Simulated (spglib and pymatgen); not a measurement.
Space group P2₁/c (No. 14); a = 8.2116 Å, b = 4.1438 Å, c = 8.2176 Å, α = γ = 90.00°, β = 90.06°

```json
[
 {"atom": "La", "site": "4e", "symmetry": "1", "x": "0.2770", "y": "0.7900", "z": "0.1303"},
 {"atom": "S", "site": "4e", "symmetry": "1", "x": "0.0026", "y": "0.3501", "z": "0.1042"},
 {"atom": "S", "site": "4e", "symmetry": "1", "x": "0.3653", "y": "0.2637", "z": "0.3741"}
]
```

Question: How many optical modes are there at Γ, of which symmetry, and which show in IR and Raman spectra?

Answer: Point group 2/m, 12 atoms in the primitive cell, 36 modes. Γ = 9Ag + 9Bg + 9Au + 9Bu. Acoustic: Au + 2Bu. IR active: 8Au + 7Bu. Raman active: 9Ag + 9Bg. Silent: none. (Labels as in phonopy's character tables, standard setting.)

The structure is the DFT-relaxed one (GGA, GGA+U or r2SCAN) of Materials Project entry mp-1103658. (spglib and pymatgen; tolerance 0.01 Å.)
